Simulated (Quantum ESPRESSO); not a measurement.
# SiC(10-10), H on both faces: a series in the number of layers, part 10 of 11

What law, if any, do the results for SiC(10-10), H on both faces follow against the number of layers?

Quantum ESPRESSO 7.5; plane-wave DFT, PBE, GBRV ultrasoft pseudopotentials.

So far. Step 14 (Relaxing the ions, 6 layers): The relaxation lowers the energy by 2 meV an atom.

### 17. Relaxation with pw.x, 7 layers

System of this step: SiC(10-10), H on both faces, 7 layers. The cell holds 32 atoms: 4 H, 14 Si and 14 C. Cell: a = 3.091 Å, b = 5.073 Å, c = 35.730 Å, α = 90.0°, β = 90.0°, γ = 90.0°. It derives from SiC. Vacuum lies along c.

m5.relax.in reads:

```
&control
  prefix = 'm5.relax'
  outdir = './out'
  pseudo_dir = './pseudo'
  nstep = 80
  forc_conv_thr = 0.0006
  calculation = 'relax'
/
&system
  ibrav = 0
  nat = 32
  ntyp = 3
  ecutwfc = 40
  ecutrho = 200
  occupations = 'smearing'
  smearing = 'fd'
  degauss = 0.002
/
&electrons
  conv_thr = 1e-08
  mixing_beta = 0.4
  electron_maxstep = 120
  mixing_mode = 'plain'
/
&ions
/
ATOMIC_SPECIES
  H   1.0080  h_pbe_v1.4.uspp.F.UPF
  Si  28.0850  si_pbe_v1.uspp.F.UPF
  C   12.0110  c_pbe_v1.2.uspp.F.UPF
CELL_PARAMETERS angstrom
  3.09138715100000 0.00000000000000 0.00000000000000
  0.00000000000000 5.07286053700000 0.00000000000000
  0.00000000000000 0.00000000000000 35.72990696578724
ATOMIC_POSITIONS crystal
  H   0.500000000000 0.402943906900 0.223973537116
  H   0.500000000000 0.948947499500 0.233207073726
  Si  0.500000000000 0.500000000000 0.262754390880
  C   0.500000000000 0.875000000000 0.262754390880
  Si  0.000000000000 0.000000000000 0.287727612883
  C   0.000000000000 0.375000000000 0.287727612883
  Si  0.000000000000 0.500000000000 0.337674056919
  C   0.000000000000 0.875000000000 0.337674056919
  Si  0.500000000000 0.000000000000 0.362647278923
  C   0.500000000000 0.375000000000 0.362647278923
  Si  0.500000000000 0.500000000000 0.412593722959
  C   0.500000000000 0.875000000000 0.412593722959
  Si  0.000000000000 0.000000000000 0.437566944962
  C   0.000000000000 0.375000000000 0.437566944962
  Si  0.000000000000 0.500000000000 0.487513388998
  C   0.000000000000 0.875000000000 0.487513388998
  Si  0.500000000000 0.000000000000 0.512486611002
  C   0.500000000000 0.375000000000 0.512486611002
  Si  0.500000000000 0.500000000000 0.562433055038
  C   0.500000000000 0.875000000000 0.562433055038
  Si  0.000000000000 0.000000000000 0.587406277041
  C   0.000000000000 0.375000000000 0.587406277041
  Si  0.000000000000 0.500000000000 0.637352721077
  C   0.000000000000 0.875000000000 0.637352721077
  Si  0.500000000000 0.000000000000 0.662325943081
  C   0.500000000000 0.375000000000 0.662325943081
  Si  0.500000000000 0.500000000000 0.712272387117
  C   0.500000000000 0.875000000000 0.712272387117
  Si  0.000000000000 0.000000000000 0.737245609120
  C   0.000000000000 0.375000000000 0.737245609120
  H   0.000000000000 0.448947499500 0.766792926274
  H   0.000000000000 0.902943906900 0.776026462884
K_POINTS automatic
  8 4 1 0 0 0
```

Launch:

```sh
> OMP_NUM_THREADS=1 mpirun -n 4 pw.x -nk 2 -in m5.relax.in > m5.relax.out
```

Log:

```text
[banner, memory and clock lines left out]
Program PWSCF v.7.5 starts
[...]
Message from routine setup:
[...]
number of electrons       =       116.00
     number of Kohn-Sham states=           70
     kinetic-energy cutoff     =      40.0000  Ry
     charge density cutoff     =     200.0000  Ry
[...]
number of k points=    15  Fermi-Dirac smearing, width (Ry)=  0.0020
[...]
Dense  grid:   180519 G-vectors     FFT dimensions: (  30,  48, 320)
[...]
negative rho (up, down):  1.556E-03 0.000E+00
     Starting wfcs are  116 randomized atomic wfcs
[...]
negative rho (up, down):  1.281E-03 0.000E+00
[...]
estimated scf accuracy    <       6.30198454 Ry
[...]
negative rho (up, down):  1.457E-03 0.000E+00
[...]
estimated scf accuracy    <       0.30011101 Ry
[...]
negative rho (up, down):  1.635E-03 0.000E+00
[...]
estimated scf accuracy    <       0.09354817 Ry
[...]
negative rho (up, down):  1.793E-03 0.000E+00
[...]
estimated scf accuracy    <       0.05724493 Ry
[...]
negative rho (up, down):  1.854E-03 0.000E+00
[...]
estimated scf accuracy    <       0.00989555 Ry
[...]
negative rho (up, down):  1.884E-03 0.000E+00
[...]
estimated scf accuracy    <       0.00142215 Ry
[...]
negative rho (up, down):  1.903E-03 0.000E+00
[...]
estimated scf accuracy    <       0.00009075 Ry
[...]
negative rho (up, down):  1.915E-03 0.000E+00
[...]
estimated scf accuracy    <       0.00004470 Ry
[...]
negative rho (up, down):  1.922E-03 0.000E+00
[...]
estimated scf accuracy    <       0.00000079 Ry
[...]
negative rho (up, down):  1.926E-03 0.000E+00
[...]
estimated scf accuracy    <       0.00000013 Ry
[...]
negative rho (up, down):  1.928E-03 0.000E+00
[...]
estimated scf accuracy    <       0.00000007 Ry
[...]
negative rho (up, down):  1.931E-03 0.000E+00
[...]
the Fermi energy is     4.5923 ev
!    total energy              =    -300.30336657 Ry
     estimated scf accuracy    <          4.8E-09 Ry
     smearing contrib. (-TS)   =      -0.00000000 Ry
     internal energy E=F+TS    =    -300.30336657 Ry
[...]
one-electron contribution =   -7039.63759755 Ry
     hartree contribution      =    3564.99333186 Ry
     xc contribution           =    -116.11413956 Ry
     ewald contribution        =    3290.45503868 Ry
     convergence has been achieved in  12 iterations
     negative rho (up, down):  1.931E-03 0.000E+00
[...]
Total force =     0.065416     Total SCF correction =     0.000099
[...]
negative rho (up, down):  1.930E-03 0.000E+00
[...]
negative rho (up, down):  1.919E-03 0.000E+00
[...]
estimated scf accuracy    <       0.00040820 Ry
[...]
negative rho (up, down):  1.914E-03 0.000E+00
[...]
estimated scf accuracy    <       0.00009681 Ry
[...]
negative rho (up, down):  1.911E-03 0.000E+00
[...]
estimated scf accuracy    <       0.00003016 Ry
[...]
negative rho (up, down):  1.910E-03 0.000E+00
[...]
estimated scf accuracy    <       0.00000588 Ry
[...]
negative rho (up, down):  1.910E-03 0.000E+00
[...]
estimated scf accuracy    <       0.00000194 Ry
[...]
negative rho (up, down):  1.910E-03 0.000E+00
[...]
estimated scf accuracy    <       0.00000034 Ry
[...]
negative rho (up, down):  1.910E-03 0.000E+00
[...]
estimated scf accuracy    <       0.00000004 Ry
[...]
negative rho (up, down):  1.910E-03 0.000E+00
[...]
the Fermi energy is     4.5972 ev
!    total energy              =    -300.30592398 Ry
     estimated scf accuracy    <          5.8E-09 Ry
     smearing contrib. (-TS)   =      -0.00000000 Ry
     internal energy E=F+TS    =    -300.30592398 Ry
[...]
one-electron contribution =   -7040.53818832 Ry
     hartree contribution      =    3565.30388028 Ry
     xc contribution           =    -116.11973162 Ry
     ewald contribution        =    3291.04811568 Ry
     convergence has been achieved in   8 iterations
     negative rho (up, down):  1.910E-03 0.000E+00
[...]
Total force =     0.022427     Total SCF correction =     0.000108
[...]
negative rho (up, down):  1.912E-03 0.000E+00
[...]
negative rho (up, down):  1.908E-03 0.000E+00
[...]
estimated scf accuracy    <       0.00013525 Ry
[...]
negative rho (up, down):  1.905E-03 0.000E+00
[...]
estimated scf accuracy    <       0.00005636 Ry
[...]
negative rho (up, down):  1.904E-03 0.000E+00
[...]
estimated scf accuracy    <       0.00001484 Ry
[...]
negative rho (up, down):  1.903E-03 0.000E+00
[...]
estimated scf accuracy    <       0.00000289 Ry
[...]
negative rho (up, down):  1.903E-03 0.000E+00
[...]
estimated scf accuracy    <       0.00000050 Ry
[...]
negative rho (up, down):  1.903E-03 0.000E+00
[...]
estimated scf accuracy    <       0.00000008 Ry
[...]
negative rho (up, down):  1.903E-03 0.000E+00
[...]
estimated scf accuracy    <       0.00000001 Ry
[...]
negative rho (up, down):  1.903E-03 0.000E+00
[...]
estimated scf accuracy    <          2.6E-09 Ry
[...]
negative rho (up, down):  1.903E-03 0.000E+00
[...]
the Fermi energy is     4.5988 ev
!    total energy              =    -300.30642860 Ry
     estimated scf accuracy    <          2.5E-10 Ry
     smearing contrib. (-TS)   =      -0.00000000 Ry
     internal energy E=F+TS    =    -300.30642860 Ry
[...]
one-electron contribution =   -7040.91612204 Ry
     hartree contribution      =    3565.50675844 Ry
     xc contribution           =    -116.12405057 Ry
     ewald contribution        =    3291.22698557 Ry
     convergence has been achieved in   9 iterations
     negative rho (up, down):  1.903E-03 0.000E+00
[...]
Total force =     0.014482     Total SCF correction =     0.000028
[...]
negative rho (up, down):  1.909E-03 0.000E+00
[...]
negative rho (up, down):  1.905E-03 0.000E+00
[...]
estimated scf accuracy    <       0.00013064 Ry
[...]
negative rho (up, down):  1.902E-03 0.000E+00
[...]
estimated scf accuracy    <       0.00001547 Ry
[...]
negative rho (up, down):  1.901E-03 0.000E+00
[...]
estimated scf accuracy    <       0.00000470 Ry
[...]
negative rho (up, down):  1.901E-03 0.000E+00
[...]
estimated scf accuracy    <       0.00000194 Ry
[...]
negative rho (up, down):  1.901E-03 0.000E+00
[...]
estimated scf accuracy    <       0.00000042 Ry
[...]
negative rho (up, down):  1.900E-03 0.000E+00
[...]
estimated scf accuracy    <       0.00000007 Ry
[...]
negative rho (up, down):  1.900E-03 0.000E+00
[...]
estimated scf accuracy    <       0.00000001 Ry
[...]
negative rho (up, down):  1.900E-03 0.000E+00
[...]
estimated scf accuracy    <          2.0E-09 Ry
[...]
negative rho (up, down):  1.900E-03 0.000E+00
[...]
the Fermi energy is     4.5990 ev
!    total energy              =    -300.30673657 Ry
     estimated scf accuracy    <          3.7E-10 Ry
     smearing contrib. (-TS)   =      -0.00000000 Ry
     internal energy E=F+TS    =    -300.30673657 Ry
[...]
one-electron contribution =   -7040.81723400 Ry
     hartree contribution      =    3565.46734933 Ry
     xc contribution           =    -116.13274678 Ry
     ewald contribution        =    3291.17589489 Ry
     convergence has been achieved in   9 iterations
     negative rho (up, down):  1.900E-03 0.000E+00
[...]
Total force =     0.011923     Total SCF correction =     0.000041
[...]
negative rho (up, down):  1.907E-03 0.000E+00
[...]
negative rho (up, down):  1.904E-03 0.000E+00
[...]
estimated scf accuracy    <       0.00012595 Ry
[...]
negative rho (up, down):  1.902E-03 0.000E+00
[...]
estimated scf accuracy    <       0.00001423 Ry
[...]
negative rho (up, down):  1.901E-03 0.000E+00
[...]
estimated scf accuracy    <       0.00000365 Ry
[...]
negative rho (up, down):  1.901E-03 0.000E+00
[...]
estimated scf accuracy    <       0.00000087 Ry
[...]
negative rho (up, down):  1.901E-03 0.000E+00
[...]
estimated scf accuracy    <       0.00000022 Ry
[...]
negative rho (up, down):  1.901E-03 0.000E+00
[...]
estimated scf accuracy    <       0.00000005 Ry
[...]
negative rho (up, down):  1.901E-03 0.000E+00
[...]
estimated scf accuracy    <       0.00000001 Ry
[...]
negative rho (up, down):  1.901E-03 0.000E+00
[...]
estimated scf accuracy    <          8.9E-10 Ry
[...]
negative rho (up, down):  1.901E-03 0.000E+00
[...]
estimated scf accuracy    <       0.00000333 Ry
[...]
negative rho (up, down):  1.898E-03 0.000E+00
[...]
estimated scf accuracy    <       0.00000192 Ry
[...]
negative rho (up, down):  1.898E-03 0.000E+00
[...]
estimated scf accuracy    <       0.00000024 Ry
[...]
negative rho (up, down):  1.898E-03 0.000E+00
[...]
estimated scf accuracy    <       0.00000005 Ry
[...]
negative rho (up, down):  1.898E-03 0.000E+00
[...]
estimated scf accuracy    <          7.6E-09 Ry
[...]
negative rho (up, down):  1.898E-03 0.000E+00
[...]
estimated scf accuracy    <          9.6E-10 Ry
[...]
negative rho (up, down):  1.898E-03 0.000E+00
[...]
estimated scf accuracy    <          1.0E-10 Ry
[...]
negative rho (up, down):  1.898E-03 0.000E+00
[...]
the Fermi energy is     4.6002 ev
!    total energy              =    -300.30731226 Ry
     estimated scf accuracy    <          1.4E-11 Ry
     smearing contrib. (-TS)   =      -0.00000000 Ry
     internal energy E=F+TS    =    -300.30731226 Ry
[...]
one-electron contribution =   -7046.57415938 Ry
     hartree contribution      =    3568.34752282 Ry
     xc contribution           =    -116.15891355 Ry
     ewald contribution        =    3294.07823785 Ry
     convergence has been achieved in   9 iterations
     negative rho (up, down):  1.898E-03 0.000E+00
[...]
Total force =     0.003584     Total SCF correction =     0.000005
[...]
negative rho (up, down):  1.896E-03 0.000E+00
[...]
negative rho (up, down):  1.896E-03 0.000E+00
[...]
```

Elapsed: 33 min, on 4 MPI ranks of Arm Neoverse V1, shared host; peak memory 1.5 GiB.

Relaxation path:

```
step  energy less that of the first step (eV)  largest force (eV/Å)
   1                                   0.0000                0.8120
   2                                  -0.0348                0.2197
   3                                  -0.0417                0.1642
   4                                  -0.0459                0.1061
   5                                  -0.0485                0.1009
   6                                  -0.0501                0.0739
   7                                  -0.0513                0.0700
   8                                  -0.0525                0.0532
   9                                  -0.0533                0.0387
  10                                  -0.0537                0.0341
  11                                  -0.0540                0.0235
  12                                  -0.0542                0.0210
  13                                  -0.0544                0.0177
  14                                  -0.0545                0.0105
```

The atoms that moved most (Å):

```
atom     dx      dy      dz  length
  H1  0.000   0.048  -0.028   0.056
 H32  0.000   0.048   0.028   0.056
 H31  0.000  -0.026  -0.040   0.048
  H2  0.000  -0.026   0.040   0.048
  C4  0.000  -0.008   0.032   0.033
 C30  0.000  -0.008  -0.032   0.033
Si29  0.000   0.008  -0.020   0.021
 Si3  0.000   0.008   0.020   0.021
```

The relaxation lowers the energy by 2 meV an atom.

Read from the output:

| Item | Value |
| --- | --- |
| free energy | -4085.8899 eV |
| Fermi energy | 4.599 eV |

### 18. SCF with pw.x, 7 layers

m5.f0.in reads:

```
&control
  prefix = 'm5.f0'
  outdir = './out'
  pseudo_dir = './pseudo'
  calculation = 'scf'
  tprnfor = .true.
  tefield = .true.
  dipfield = .true.
/
&system
  ibrav = 0
  nat = 32
  ntyp = 3
  ecutwfc = 40
  ecutrho = 200
  occupations = 'smearing'
  smearing = 'fd'
  degauss = 0.002
  edir = 3
  emaxpos = 0.97
  eopreg = 0.04
  eamp = 0.0
  nbnd = 62
/
&electrons
  conv_thr = 1e-09
  mixing_beta = 0.4
  electron_maxstep = 120
  mixing_mode = 'plain'
/
ATOMIC_SPECIES
  H   1.0080  h_pbe_v1.4.uspp.F.UPF
  Si  28.0850  si_pbe_v1.uspp.F.UPF
  C   12.0110  c_pbe_v1.2.uspp.F.UPF
CELL_PARAMETERS angstrom
  3.09138715100000 0.00000000000000 0.00000000000000
  0.00000000000000 5.07286053700000 0.00000000000000
  0.00000000000000 0.00000000000000 35.72990696578724
ATOMIC_POSITIONS crystal
  H   0.500000000000 0.412501979800 0.223186340400
  H   0.500000000000 0.943738654000 0.234331911900
  Si  0.500000000000 0.501478874000 0.263315651700
  C   0.500000000000 0.873364966500 0.263642736900
  Si  0.000000000000 0.000494598600 0.287585739900
  C   0.000000000000 0.374215263900 0.287596590400
  Si  0.000000000000 0.499047080100 0.337602751300
  C   0.000000000000 0.874923886800 0.337525491100
  Si  0.500000000000 -0.001222343800 0.362553466300
  C   0.500000000000 0.374834697200 0.362545547700
  Si  0.500000000000 0.499276105500 0.412513624300
  C   0.500000000000 0.875112444000 0.412545274500
  Si  0.000000000000 -0.000672286500 0.437524344700
  C   0.000000000000 0.375199512500 0.437499498700
  Si  0.000000000000 0.499328784900 0.487488368400
  C   0.000000000000 0.875269189000 0.487502200200
  Si  0.500000000000 -0.000671215100 0.512511631600
  C   0.500000000000 0.375269189000 0.512497799800
  Si  0.500000000000 0.499327713500 0.562475655300
  C   0.500000000000 0.875199512500 0.562500501300
  Si  0.000000000000 -0.000723894500 0.587486375700
  C   0.000000000000 0.375112444000 0.587454725500
  Si  0.000000000000 0.498777656200 0.637446533700
  C   0.000000000000 0.874834697200 0.637454452300
  Si  0.500000000000 -0.000952919900 0.662397248700
  C   0.500000000000 0.374923886800 0.662474508900
  Si  0.500000000000 0.500494598600 0.712414260100
  C   0.500000000000 0.874215263900 0.712403409600
  Si  0.000000000000 0.001478874000 0.736684348300
  C   0.000000000000 0.373364966500 0.736357263100
  H   0.000000000000 0.443738654000 0.765668088100
  H   0.000000000000 0.912501979800 0.776813659600
K_POINTS automatic
  8 4 1 0 0 0
```

Launch:

```sh
> OMP_NUM_THREADS=1 mpirun -n 4 pw.x -nk 2 -in m5.f0.in > m5.f0.out
```

Log:

```text
[banner, memory and clock lines left out]
Program PWSCF v.7.5 starts
[...]
number of electrons       =       116.00
     number of Kohn-Sham states=           62
     kinetic-energy cutoff     =      40.0000  Ry
     charge density cutoff     =     200.0000  Ry
[...]
number of k points=    18  Fermi-Dirac smearing, width (Ry)=  0.0020
[...]
Dense  grid:   180519 G-vectors     FFT dimensions: (  27,  45, 320)
[...]
negative rho (up, down):  1.538E-03 0.000E+00
[...]
Starting wfcs are  116 randomized atomic wfcs
[...]
negative rho (up, down):  1.253E-03 0.000E+00
[...]
estimated scf accuracy    <       6.31253766 Ry
[...]
negative rho (up, down):  1.434E-03 0.000E+00
[...]
estimated scf accuracy    <       0.31433337 Ry
[...]
negative rho (up, down):  1.633E-03 0.000E+00
[...]
estimated scf accuracy    <       0.08299146 Ry
[...]
negative rho (up, down):  1.777E-03 0.000E+00
[...]
estimated scf accuracy    <       0.02782433 Ry
[...]
negative rho (up, down):  1.830E-03 0.000E+00
[...]
estimated scf accuracy    <       0.00853727 Ry
[...]
negative rho (up, down):  1.858E-03 0.000E+00
[...]
estimated scf accuracy    <       0.00111464 Ry
[...]
negative rho (up, down):  1.875E-03 0.000E+00
[...]
estimated scf accuracy    <       0.00015137 Ry
[...]
negative rho (up, down):  1.885E-03 0.000E+00
[...]
estimated scf accuracy    <       0.00002419 Ry
[...]
negative rho (up, down):  1.891E-03 0.000E+00
[...]
estimated scf accuracy    <       0.00000323 Ry
[...]
negative rho (up, down):  1.895E-03 0.000E+00
[...]
estimated scf accuracy    <       0.00000124 Ry
[...]
negative rho (up, down):  1.897E-03 0.000E+00
[...]
estimated scf accuracy    <       0.00000013 Ry
[...]
negative rho (up, down):  1.899E-03 0.000E+00
[...]
estimated scf accuracy    <       0.00000003 Ry
[...]
negative rho (up, down):  1.900E-03 0.000E+00
[...]
estimated scf accuracy    <          4.9E-09 Ry
[...]
negative rho (up, down):  1.900E-03 0.000E+00
[...]
Total length         64.8189 bohr
[...]
estimated scf accuracy    <          1.1E-09 Ry
[...]
negative rho (up, down):  1.901E-03 0.000E+00
[...]
Computed dipole along edir(3) :
        Dipole                0.0000 Ry au,          0.0000 Debye
        Dipole field          0.0000 Ry au,
        Potential amp.       -0.0000 Ry
        Total length         64.8189 bohr
[...]
the Fermi energy is     3.7056 ev
!    total energy              =    -300.30736159 Ry
     estimated scf accuracy    <          3.3E-10 Ry
     smearing contrib. (-TS)   =       0.00000000 Ry
     internal energy E=F+TS    =    -300.30736159 Ry
[...]
one-electron contribution =   -7050.41432266 Ry
     hartree contribution      =    3570.26190911 Ry
     xc contribution           =    -116.16011130 Ry
     ewald contribution        =    3296.00516326 Ry
     electric field correction =       0.00000000 Ry
     convergence has been achieved in  15 iterations
     negative rho (up, down):  1.901E-03 0.000E+00
[...]
Total force =     0.001460     Total SCF correction =     0.000041
[...]
```

Elapsed: 4.1 min, on 4 MPI ranks; peak memory 1.4 GiB.

Read from the output:

| Property | Result |
| --- | --- |
| free energy | -4085.8898 eV |
| Fermi energy | 3.706 eV |
| dipole along the normal | 0 e·Å |
| valence top, on the run's zero | 2.724 eV |
| conduction bottom, on the run's zero | 5.292 eV |
| gap by band count | 2.568 eV |

[end of part 10 of 11]

[Logs are printed without paths, hosts, clocks, repeated set-up lines and the standing remarks that a program may print on its own settings, such as how far it seeks lower states.]

[Hosts, paths, dates, database ids (printed as entryN), source tags and the programs' standing remarks are cut or masked in the printed files.]

[Maps of the electrostatic potential energy from the unnamed code leave out the sawtooth potential of an applied field or a dipole correction, so their vacuum need not be flat; planar profiles and work functions include it.]
